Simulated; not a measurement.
Consider the energy of one form of CeTaN3 over another. The value is E(A) − E(B), in meV per atom.

A: CeTaN3 (cubic perovskite, Pm-3m), 5 atoms in the cell; this is a structure built by hand that this text hasn't matched to a measured one; metallic (partly filled levels) with PBE; spin state with PBE: no moments, k-point mesh 8×8×8 on the run's own vectors.
```xyz
5
Lattice="4.0559 0.0000 0.0000 0.0000 4.0559 0.0000 0.0000 0.0000 4.0559" Properties=species:S:1:pos:R:3 pbc="T T T"
Ce     0.0000     0.0000     0.0000
Ta     2.0280     2.0280     2.0280
N      2.0280     2.0280     0.0000
N      2.0280     0.0000     2.0280
N      0.0000     2.0280     2.0280
```

B: CeTaN3 (R3c), 10 atoms in the cell; this is a structure built by hand that this text hasn't matched to a measured one; spin state with PBE: no moments, k-point mesh 8×8×8 on the run's own vectors.
```yaml
crystal:
  lattice:
    - [2.83809, 1.63857, 4.68361]
    - [-2.83809, 1.63857, 4.68361]
    - [0.00000, -3.27714, 4.68361]
  atoms:
    - { symbol: Ce, position: [0.47623, 0.47623, 0.47623] }
    - { symbol: Ce, position: [0.97623, 0.97623, 0.97623] }
    - { symbol: Ta, position: [0.21068, 0.21068, 0.21068] }
    - { symbol: Ta, position: [0.71068, 0.71068, 0.71068] }
    - { symbol: N, position: [0.04232, 0.43202, 0.85706] }
    - { symbol: N, position: [0.43202, 0.85706, 0.04232] }
    - { symbol: N, position: [0.85706, 0.04232, 0.43202] }
    - { symbol: N, position: [0.93202, 0.54232, 0.35706] }
    - { symbol: N, position: [0.35706, 0.93202, 0.54232] }
    - { symbol: N, position: [0.54232, 0.35706, 0.93202] }
```

Computed with an electronic-structure code (plane waves, PAW), the program's default PAW set, cutoff 420 eV. The structures are at rest with PBE; other levels are single points on them. Neutral cells; Fermi-Dirac smearing of at most 0.05 eV in the solids, energies taken to zero width. The lattices are those relaxed with PBE, so at other levels the solids can be strained. The PAW files were made for PBE and serve at the other functionals too. Space groups of crystals are read within 0.01 Å. Nuclei at rest; no vibrational terms. Cells are local rest points, mostly with their start's symmetry. The runs are scalar-relativistic, without spin-orbit coupling. Runs with 4f elements can settle in higher electronic states, so these values are less sure. No phonons were computed, so the higher form may be unstable once its symmetry is let go.

**Question.** What value does PBEsol give?

**Answer.** 244 meV/atom for A less B, so CeTaN3 (R3c) (B) lies lower.

The program is a quantum-chemistry and plane-wave code.
